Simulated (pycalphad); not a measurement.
## Freezing of Al-Zn-Sn alloys with rising Zn

All values are pycalphad results on the COST 507 light-alloy database (1999) (1 atm), not direct measurements. The data set is of 1999 and partly superseded. Amounts are mole fractions of atoms.

Scheil-Gulliver runs (no diffusion in the solid, steps of 2 K) beside full equilibrium.

```csv
alloy,liquidus (°C),"Scheil, half solid (°C)","Scheil, 80 % solid (°C)","Scheil, invariant end (°C)",liquid left at that end,equilibrium solidus (°C)
Al-12.6Zn-10.28Sn (wt.%),623,601,560,197,0.03,198
Al-16.4Zn-10.03Sn (wt.%),616,592,545,197,0.03,198
Al-29.91Zn-9.151Sn (wt.%),591,558,470,197,0.03,198
```
